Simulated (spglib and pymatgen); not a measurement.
Space group C2/m (No. 12); a = 10.066 Å, b = 10.033 Å, c = 5.175 Å, α = 90.00°, β = 91.21°, γ = 90.00°

```tsv
atom	site	symmetry	x	y	z
Mg	2b	2/m	0.0000	0.5000	0.0000
Fe	4i	m	0.2484	0.0000	0.6885
Mo	4h	2	0.5000	0.2420	0.5000
Cl	4i	m	0.2713	0.0000	0.1895
O	8j	1	0.1189	0.1567	0.6629
O	8j	1	0.0820	0.3649	0.2654
```

### Question
Which lines does a powder of this crystal give with Cu Kα radiation (λ = 1.54184 Å)?

### Answer
Simulated powder pattern, Cu Kα, λ = 1.54184 Å (kinematic, ideal powder, no thermal factors, no anomalous dispersion; the 30 strongest lines at most, above 1 %, up to 2θ = 90°):

```
2θ (°)  d (Å)  I/Imax (%)             hkl
------  -----  ----------  --------------
12.46   7.105          13           (110)
17.14   5.173          50           (001)
21.09   4.212          16        (-1 1 1)
24.42   3.646          13        (-2 0 1)
24.72   3.601          37           (021)
24.95   3.569         7.1           (201)
25.07   3.553         100           (220)
30.31   2.949          25        (-2 2 1)
30.74   2.908          26           (221)
35.69   2.516          13           (400)
35.80   2.508          13           (040)
36.80   2.442         6.2        (-1 1 2)
37.17   2.419         6.8           (112)
38.81   2.321          14        (-2 0 2)
39.18   2.299          18           (022)
39.51   2.281         8.8           (202)
39.95   2.257         5.1           (041)
40.19   2.244         6.0           (401)
42.20   2.141         7.7           (331)
43.58   2.077         7.8        (-4 2 1)
43.81   2.066         4.9        (-2 4 1)
51.44   1.776          21           (440)
53.48   1.713         7.3        (-4 2 2)
53.82   1.703         9.9        (-2 4 2)
54.37   1.688          14           (242)
54.58   1.681         8.8  (422)+(-1 1 3)
57.98   1.591         6.9           (620)
58.13   1.587         7.1           (260)
61.31   1.512         5.5           (621)
66.59   1.404         4.9           (062)
```

Coordinates from mp-2226692 of the Materials Project (computed, not measured). (spglib and pymatgen; tolerance 0.01 Å.)
